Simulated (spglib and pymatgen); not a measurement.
## CaPHO₄ structure problem

Space group P1 (No. 1); a = 6.618 Å, b = 6.890 Å, c = 6.980 Å, α = 75.84°, β = 83.57°, γ = 88.43°

```
atom  site  symmetry       x       y       z
----  ----  --------  ------  ------  ------
Ca      1a         1  0.5604  0.7003  0.2723
Ca      1a         1  0.4385  0.2896  0.7310
Ca      1a         1  0.1619  0.8373  0.6686
Ca      1a         1  0.8315  0.1865  0.3355
H       1a         1  0.1195  0.5305  0.5405
H       1a         1  0.2622  0.4657  0.0460
H       1a         1  0.7449  0.5399  0.9486
H       1a         1  0.0016  0.9911  0.0239
P       1a         1  0.6212  0.7892  0.7164
P       1a         1  0.3756  0.2064  0.2768
P       1a         1  0.0490  0.6941  0.2067
P       1a         1  0.9426  0.2889  0.7891
O       1a         1  0.7891  0.2752  0.6505
O       1a         1  0.1957  0.6909  0.3628
O       1a         1  0.0820  0.1055  0.8311
O       1a         1  0.9406  0.9059  0.1610
O       1a         1  0.6676  0.6737  0.9345
O       1a         1  0.3344  0.3285  0.0595
O       1a         1  0.5050  0.6459  0.6303
O       1a         1  0.4858  0.3471  0.3708
O       1a         1  0.8202  0.8582  0.5918
O       1a         1  0.1749  0.1363  0.3972
O       1a         1  0.4782  0.9581  0.7428
O       1a         1  0.5191  0.0383  0.2487
O       1a         1  0.1690  0.6697  0.0146
O       1a         1  0.8454  0.3351  0.9802
O       1a         1  0.8810  0.5433  0.2867
O       1a         1  0.1016  0.4659  0.6901
```

Question: Which reflections appear in the electron diffraction pattern down [111]?

Answer: one of each Friedel pair, out to 0.67 1/Å (kinematic intensities, thin crystal, no double diffraction; above 0.5 % of the strongest):

```csv
hkl,g (1/Å),d (Å),I (%)
1 0 -1,0.224,4.467,0.7
0 1 -1,0.235,4.252,17
2 -1 -1,0.369,2.712,72
1 -2 1,0.389,2.568,11
1 1 -2,0.407,2.459,5.2
2 -2 0,0.427,2.343,20
2 0 -2,0.448,2.233,55
0 2 -2,0.470,2.126,3.7
3 -2 -1,0.559,1.788,3.5
3 -1 -2,0.572,1.750,72
2 -3 1,0.582,1.718,94
1 -3 2,0.607,1.648,13
2 1 -3,0.613,1.632,84
1 2 -3,0.625,1.599,63
3 -3 0,0.640,1.562,2.8
3 0 -3,0.672,1.489,46
```

Structure: Materials Project mp-24390, relaxed with DFT. (spglib and pymatgen; tolerance 0.01 Å.)
